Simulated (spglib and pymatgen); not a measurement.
# Eu(BiPd)₂: a form to analyse

A powder of Eu(BiPd)2 is tetragonal.

Simulated powder pattern, Co Kα, λ = 1.79026 Å (kinematic, ideal powder, no thermal factors, no anomalous dispersion; the 18 strongest lines at most, above 1 %, up to 2θ = 90°):

```tsv
2θ (°)	I/Imax (%)
19.01	14
23.46	7.3
28.69	8.2
30.46	8.1
31.97	20
36.07	59
36.16	100
43.62	84
49.93	45
53.04	7.1
53.84	20
57.85	32
63.39	28
68.22	13
71.70	17
75.16	7.5
75.21	25
84.74	21
```

Question: Assign Miller indices and find the cell.

Answer: Centring P, a = b = 4.8187 Å, c = 10.8403 Å, α = β = γ = 90.00°. Lines: 19.01° (002), 23.46° (101), 28.69° (003), 30.46° (110), 31.97° (111), 36.07° (103), 36.16° (112), 43.62° (200), 49.93° (114), 53.04° (203), 53.84° (105), 57.85° (213), 63.39° (220), 68.22° (116), 71.70° (215), 75.16° (303), 75.21° (312), 84.74° (314). The structure behind the pattern has space group P4/nmm, origin choice 1 (No. 129); the lines alone need not fix it.

Coordinates from mp-1080767 of the Materials Project (computed, not measured). Analysis: spglib and pymatgen, 0.01 Å.
